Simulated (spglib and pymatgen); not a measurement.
```yaml
crystal:
  lattice:
    - [6.85665, 0.00000, 0.00000]
    - [0.00000, 4.38387, 0.00000]
    - [0.00000, 0.00000, 7.70093]
  atoms:
    - { symbol: Ho, position: [0.02883, 0.25000, 0.68111] }
    - { symbol: Ho, position: [0.97117, 0.75000, 0.31889] }
    - { symbol: Ho, position: [0.47117, 0.75000, 0.18111] }
    - { symbol: Ho, position: [0.52883, 0.25000, 0.81889] }
    - { symbol: Al, position: [0.14352, 0.25000, 0.06365] }
    - { symbol: Al, position: [0.85648, 0.75000, 0.93635] }
    - { symbol: Al, position: [0.35648, 0.75000, 0.56365] }
    - { symbol: Al, position: [0.64352, 0.25000, 0.43635] }
    - { symbol: Pt, position: [0.27178, 0.25000, 0.38260] }
    - { symbol: Pt, position: [0.72822, 0.75000, 0.61740] }
    - { symbol: Pt, position: [0.22822, 0.75000, 0.88260] }
    - { symbol: Pt, position: [0.77178, 0.25000, 0.11740] }
```

**Question.** Compute the reciprocal basis b1, b2, b3 (a_i·b_j = 2π δ_ij).

**Answer.** rows in 1/Å:
```
0.9164  0.0000  0.0000
0.0000  1.4333  0.0000
0.0000  0.0000  0.8159
```

Zone volume 1.072 Å⁻³.

**Question.** How many irreducible k-points remain of a Γ-centred 7×10×6 mesh, with time reversal?

**Answer.** 96 of 420.

Coordinates from mp-1103032 of the Materials Project (computed, not measured). By spglib and pymatgen, symprec 0.01 Å.
